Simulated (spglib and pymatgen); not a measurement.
```cif
data_Cu4La2Sn4
_chemical_formula_sum 'La2 Cu4 Sn4'
_space_group_name_H-M_alt 'P4/nmm :1'
_space_group_IT_number 129
_space_group_name_Hall 'P 4ab 2ab -1ab'
_cell_length_a 4.48995
_cell_length_b 4.48995
_cell_length_c 10.64532
_cell_angle_alpha 90.000
_cell_angle_beta 90.000
_cell_angle_gamma 90.000
loop_
_space_group_symop_operation_xyz
  'x, y, z'
  '-y+1/2, x+1/2, z'
  '-x, -y, z'
  'y+1/2, -x+1/2, z'
  'x+1/2, -y+1/2, -z'
  '-y, -x, -z'
  '-x+1/2, y+1/2, -z'
  'y, x, -z'
  '-x+1/2, -y+1/2, -z'
  'y, -x, -z'
  'x+1/2, y+1/2, -z'
  '-y, x, -z'
  '-x, y, z'
  'y+1/2, x+1/2, z'
  'x, -y, z'
  '-y+1/2, -x+1/2, z'
loop_
_atom_site_label
_atom_site_type_symbol
_atom_site_symmetry_multiplicity
_atom_site_Wyckoff_symbol
_atom_site_fract_x
_atom_site_fract_y
_atom_site_fract_z
_atom_site_occupancy
La1 La 2 c 0.00000 0.50000 0.23931 1
Cu1 Cu 2 c 0.50000 0.00000 0.36543 1
Cu2 Cu 2 a 0.00000 0.00000 0.00000 1
Sn1 Sn 2 b 0.50000 0.50000 0.50000 1
Sn2 Sn 2 c 0.50000 0.00000 0.12538 1
```

Q: Which lines does a powder of this crystal give with Fe Kα radiation (λ = 1.93735 Å)?

A: Simulated powder pattern, Fe Kα, λ = 1.93735 Å (kinematic, ideal powder, no thermal factors, no anomalous dispersion; the 30 strongest lines at most, above 1 %, up to 2θ = 90°):

```json
[
 {"2θ (°)": "20.97", "d (Å)": "5.323", "I/Imax (%)": "2.9", "hkl": "(002)"},
 {"2θ (°)": "31.68", "d (Å)": "3.548", "I/Imax (%)": "5.1", "hkl": "(003)"},
 {"2θ (°)": "32.79", "d (Å)": "3.432", "I/Imax (%)": "1.8", "hkl": "(102)"},
 {"2θ (°)": "35.53", "d (Å)": "3.175", "I/Imax (%)": "12", "hkl": "(110)"},
 {"2θ (°)": "37.13", "d (Å)": "3.042", "I/Imax (%)": "12", "hkl": "(111)"},
 {"2θ (°)": "40.72", "d (Å)": "2.784", "I/Imax (%)": "63", "hkl": "(103)"},
 {"2θ (°)": "41.62", "d (Å)": "2.727", "I/Imax (%)": "100", "hkl": "(112)"},
 {"2θ (°)": "42.69", "d (Å)": "2.661", "I/Imax (%)": "3.7", "hkl": "(004)"},
 {"2θ (°)": "50.06", "d (Å)": "2.289", "I/Imax (%)": "1.4", "hkl": "(104)"},
 {"2θ (°)": "51.12", "d (Å)": "2.245", "I/Imax (%)": "67", "hkl": "(200)"},
 {"2θ (°)": "56.71", "d (Å)": "2.040", "I/Imax (%)": "23", "hkl": "(114)"},
 {"2θ (°)": "60.47", "d (Å)": "1.924", "I/Imax (%)": "23", "hkl": "(105)"},
 {"2θ (°)": "61.41", "d (Å)": "1.897", "I/Imax (%)": "3.3", "hkl": "(203)"},
 {"2θ (°)": "67.32", "d (Å)": "1.748", "I/Imax (%)": "30", "hkl": "(213)"},
 {"2θ (°)": "68.74", "d (Å)": "1.716", "I/Imax (%)": "3.8", "hkl": "(204)"},
 {"2θ (°)": "71.90", "d (Å)": "1.650", "I/Imax (%)": "2.2", "hkl": "(106)"},
 {"2θ (°)": "75.21", "d (Å)": "1.587", "I/Imax (%)": "22", "hkl": "(220)"},
 {"2θ (°)": "77.43", "d (Å)": "1.549", "I/Imax (%)": "13", "hkl": "(116)"},
 {"2θ (°)": "83.08", "d (Å)": "1.461", "I/Imax (%)": "20", "hkl": "(215)"},
 {"2θ (°)": "83.90", "d (Å)": "1.449", "I/Imax (%)": "1.6", "hkl": "(223)"},
 {"2θ (°)": "86.04", "d (Å)": "1.420", "I/Imax (%)": "2.3", "hkl": "(310)"},
 {"2θ (°)": "86.99", "d (Å)": "1.407", "I/Imax (%)": "2.5", "hkl": "(311)"},
 {"2θ (°)": "89.25", "d (Å)": "1.379", "I/Imax (%)": "7.5", "hkl": "(303)"},
 {"2θ (°)": "89.84", "d (Å)": "1.372", "I/Imax (%)": "25", "hkl": "(312)"}
]
```

The structure is the DFT-relaxed one (GGA, GGA+U or r2SCAN) of Materials Project entry mp-636264. By spglib and pymatgen, symprec 0.01 Å.
